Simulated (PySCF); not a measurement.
Computed properties of FH₅O₂Si₂, SMILES O([SiH3])[Si@@H](O)F

FH5O2Si2, SMILES F[Si@H](O)O[SiH3]. The structure is a stationary point at B3LYP-D3(BJ)/def2-SVP. The structure was generated by enumeration; whether it is a known compound was not checked. One conformer was computed; it need not be the lowest. All values are computed for the isolated molecule unless a solvent is named; none is compared with measurement here.

**Structure.** All 24 harmonic modes at B3LYP-D3(BJ)/def2-SVP (PySCF) are real, so it is a minimum. With heavy atoms numbered as in [OH:1][Si@@H:2]([F:3])[O:4][SiH3:5], the shortest bond between them is Si2–F3 at 1.625 Å and the longest O4–Si5 at 1.668 Å.

**Vibrations.** The strongest infrared lines (harmonic, unscaled, degenerate partners summed) lie at 1111 cm⁻¹ (406 km/mol, O 72 %, Si 18 %, H 10 %), 1004 cm⁻¹ (366 km/mol, H 77 %, Si 16 %), 880 cm⁻¹ (361 km/mol, H 75 %, Si 15 %). The softest mode is at 36 cm⁻¹ and the zero-point energy is 35.4 kcal/mol.

**Electronic structure.** PBE0/def2-TZVP (PySCF) places the frontier levels at -9.15 and -0.04 eV, a gap of 9.11 eV, and gives a dipole moment of 1.46 D and a mean polarisability of 53.7 bohr³. PBE/def2-TZVP (PySCF) at the same geometry gives -7.67 and -0.91 eV, so its gap is 2.35 eV narrower. An orbital gap is neither the optical nor the fundamental gap.

**Excitations.** TDA-B3LYP/def2-SVPD (PySCF) has S1 at 7.44 eV (167 nm, f = 0.002, dark); the most intense of the 10 singlets computed lies at 8.45 eV (f = 0.08). T1 (TDA) is at 7.09 eV, 0.35 eV under S1. TDA-PBE/def2-SVPD (PySCF) puts S1 at 6.81 eV. No vertical singlet excitation falls in the visible range (under 3.1 eV).

**NMR.** GIAO shifts at KT2/pcSseg-1 (PySCF) (non-relativistic, atoms alike by connectivity averaged): ¹H from 2.6 to 5.4 ppm against TMS; ²⁹Si from -54.2 to -34.2 ppm against TMS; ¹⁹F at -164.1 ppm against CFCl3.
